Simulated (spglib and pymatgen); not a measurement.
**Cs$_{2}$KMnF$_{6}$: a form to analyse**

Data:

```
CELL_PARAMETERS angstrom
     -3.21105     3.21105     4.75289
      3.21105    -3.21105     4.75289
      3.21105     3.21105    -4.75289
ATOMIC_POSITIONS crystal
  K  0.50000 0.50000 0.00000
  Cs 0.75000 0.25000 0.50000
  Cs 0.25000 0.75000 0.50000
  Mn 0.00000 0.00000 0.00000
  F  0.77449 0.77449 0.00000
  F  0.22551 0.22551 0.00000
  F  0.78963 0.78963 0.57926
  F  0.21037 0.21037 0.42074
  F  0.78963 0.21037 0.00000
  F  0.21037 0.78963 0.00000
```

### Question
Determine the space group and list the independent atoms.

### Answer
Tetragonal, point group 4/mmm, Pearson symbol tI20; the primitive cell holds 10 atoms. Sites, in one of the equivalent choices of origin:

Space group I4/mmm (No. 139); a = 6.4221 Å, b = 6.4221 Å, c = 9.5058 Å, α = 90.00°, β = 90.00°, γ = 90.00°

```csv
atom,site,symmetry,x,y,z
K,2b,4/mmm,0.0000,0.0000,0.5000
Cs,4d,-4m2,0.0000,0.5000,0.2500
Mn,2a,4/mmm,0.0000,0.0000,0.0000
F,4e,4mm,0.0000,0.0000,0.2255
F,8h,m.2m,0.2104,0.2104,0.0000
```

Coordinates from mp-560861 of the Materials Project (computed, not measured). Worked out with spglib and pymatgen to 0.01 Å.
